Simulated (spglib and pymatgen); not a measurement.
Tl2S in P3

Space group P3 (No. 143); a = b = 7.129 Å, c = 6.267 Å, α = β = 90.00°, γ = 120.00°

| atom | site | symmetry | x | y | z |
|---|---|---|---|---|---|
| Tl | 3d | 1 | 0.3282 | 0.0344 | 0.0793 |
| Tl | 3d | 1 | 0.0368 | 0.6621 | 0.6110 |
| S | 1a | 3.. | 0.0000 | 0.0000 | 0.3950 |
| S | 1b | 3.. | 0.3333 | 0.6667 | 0.2576 |
| S | 1c | 3.. | 0.6667 | 0.3333 | 0.3785 |

The cell is strained by -2 % along [010]; perpendicular directions and fractional coordinates are kept.

### Question
What space group results, and how do the sites split?

### Answer
Triclinic, point group 1 (order 1, from 3), Pearson symbol aP9. (No energy is implied.) Sites in one of the equivalent settings:

Space group P1 (No. 1); a = 6.2669 Å, b = 6.9859 Å, c = 7.0931 Å, α = 119.50°, β = γ = 90.00°

```csv
atom,site,symmetry,x,y,z
Tl,1a,1,0.9207,0.3282,0.2938
Tl,1a,1,0.9207,0.9656,0.6718
Tl,1a,1,0.9207,0.7062,0.0344
Tl,1a,1,0.3890,0.6253,0.6621
Tl,1a,1,0.3890,0.0368,0.3747
Tl,1a,1,0.3890,0.3379,0.9632
S,1a,1,0.6050,0.0000,0.0000
S,1a,1,0.7424,0.3333,0.6667
S,1a,1,0.6215,0.6667,0.3333
```

Structure: Materials Project mp-1187792, relaxed with DFT. By spglib and pymatgen, symprec 0.01 Å.
